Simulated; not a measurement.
Planning a run of the program on SnSe2 (layers cut from the bulk crystal). The input:

```yaml
crystal:
  lattice:
    - [3.8274010816, 0.0, 0.0]
    - [-1.9137005408, 3.3146265671, 0.0]
    - [0.0, 0.0, 29.6]
  atoms:
    - { symbol: Se, position: [0.3333333333, 0.6666666667, 0.4459770115] }
    - { symbol: Sn, position: [0.0, 0.0, 0.5] }
    - { symbol: Se, position: [0.6666666667, 0.3333333333, 0.5540229885] }
  periodic: [true, true, false]
kpoints:
  mp_grid: { grid: [9, 9, 1] }
hamiltonian:
  xc: pbe
  pseudopotentials: { kind: paw, paw: { folder: soft_1 } }
scf:
  occupations: { method: fixed }
gw:
  n_empty_bands: 215
  ecut_chi: 100
  qp_bands: [v1, c1]
  qp_kpoints: []
  bse:
    transition_bands: [v5, c2]
    qp_source: scissors
    spin: both
    broadening: 0.05
    e_max: 6
    de: 0.05
    n_excitons: 12
    scissors: 0.951
```

```sh
dft run input.yaml --threads 2 --pin off --max-ram 92160MiB --backend cuda --events-out ev --progress --plain --runs-dir out --devices 1 --max-vram 13GiB
```

How long will it take on 1 × NVIDIA H100 80GB HBM3 (shared by 6 runs) with 2 threads of AMD EPYC 7R13 (Zen 3), shared host, and how much memory?

It took 48 s; on shared hardware allow 24 s to 96 s. Peak host memory was 2.7 GiB. The sizes that set the cost: 7323 plane waves a state, 12 irreducible k points, 238 bands summed, 847 plane waves in the screening, 820 rows in the electron-hole matrix and 8 SCF cycles.

The kernel grows as the square of the matrix size, and full diagonalisation as its cube.

[Paths, hosts, dates, memory and timing lines, banners, echoed tables and standing remarks are left out of the program output.]

[Logs are printed without paths, hosts, clocks, repeated set-up lines and the standing remarks that a program may print on its own settings, such as how far it seeks lower states.]

[Runs of the session that timed out or met a known fault of the program may be left out.]

[Cells called generated may have been cut or substituted from an entry of the Crystallography Open Database or the Materials Project.]

[Hosts, paths, dates, database ids (printed as entryN), source tags and the programs' standing remarks are cut or masked in the printed files.]
